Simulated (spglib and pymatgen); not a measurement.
Eu2TiO4: a form to analyse

Space group I4/mmm (No. 139); a = 3.889 Å, b = 3.889 Å, c = 12.357 Å, α = 90.00°, β = 90.00°, γ = 90.00°

```tsv
atom	site	symmetry	x	y	z
Eu	4e	4mm	0.0000	0.0000	0.3558
Ti	2a	4/mmm	0.0000	0.0000	0.0000
O	4e	4mm	0.0000	0.0000	0.1630
O	4c	mmm.	0.0000	0.5000	0.0000
```

Question: Compute the powder pattern for Cu Kα radiation (λ = 1.54184 Å).

Answer: Simulated powder pattern, Cu Kα, λ = 1.54184 Å (kinematic, ideal powder, no thermal factors, no anomalous dispersion; the 30 strongest lines at most, above 1 %, up to 2θ = 90°):

```csv
2θ (°),d (Å),I/Imax (%),hkl
23.99,3.710,34,(101)
28.90,3.089,16,(004)
31.64,2.828,100,(103)
32.56,2.750,68,(110)
35.74,2.512,4.7,(112)
43.38,2.086,6.4,(105)
43.97,2.059,11,(006)
44.09,2.054,35,(114)
46.72,1.944,34,(200)
53.18,1.722,9.0,(211)
55.77,1.648,14,(116)
55.87,1.646,11,(204)
57.32,1.607,13,(107)
57.52,1.602,37,(213)
59.88,1.545,2.6,(008)
65.64,1.422,3.4,(215)
66.09,1.414,12,(206)
68.21,1.375,10,(220)
69.84,1.347,4.0,(118)
73.09,1.295,1.2,(109)
73.45,1.289,1.8,(301)
75.72,1.256,4.5,(224)
76.96,1.239,11,(217)
77.14,1.237,8.0,(303)
77.20,1.236,1.3,(0 0 10)
77.64,1.230,11,(310)
79.20,1.209,4.5,(208)
84.78,1.144,6.0,(226)
84.87,1.143,10,(314)
86.31,1.127,5.5,(1 1 10)
```

Coordinates from mp-1025200 of the Materials Project (computed, not measured). (spglib and pymatgen; tolerance 0.01 Å.)
